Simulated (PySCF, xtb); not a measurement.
Homolysis of single bonds, series C F-Cl. All species are isolated molecules in the gas phase. Strings in code marks are SMILES.

Quantity: homolytic bond dissociation enthalpy at 298 K (no spin–orbit term), in kJ/mol. Thermal and zero-point terms are GFN2-xTB rigid-rotor harmonic values (xtb).

Level 1: PBE0-D3(BJ)/def2-TZVP (PySCF)
Level 2: M06-2X/6-31G* // PBE0-D3(BJ)/def2-TZVP (PySCF)
Level 3: PBE/6-31G* // PBE0-D3(BJ)/def2-TZVP (PySCF)
Level 4: HF/3-21G // PBE0-D3(BJ)/def2-TZVP (PySCF)

| species | level 1 | level 2 | level 3 | level 4 |
|---|---|---|---|---|
| C–Cl bond of `FC(Cl)(Cl)Cl`, giving `F[C](Cl)Cl` and `[Cl]` | 308.4 | 313.8 | 311.0 | 124.2 |
| F–C bond of `FC(F)(Cl)Cl`, giving `F[C](Cl)Cl` and `[F]` | 465.8 | 497.6 | 507.8 | 275.5 |
| C–Cl bond of `FC(F)(Cl)Cl`, giving `F[C](F)Cl` and `[Cl]` | 335.5 | 340.9 | 339.6 | 127.2 |
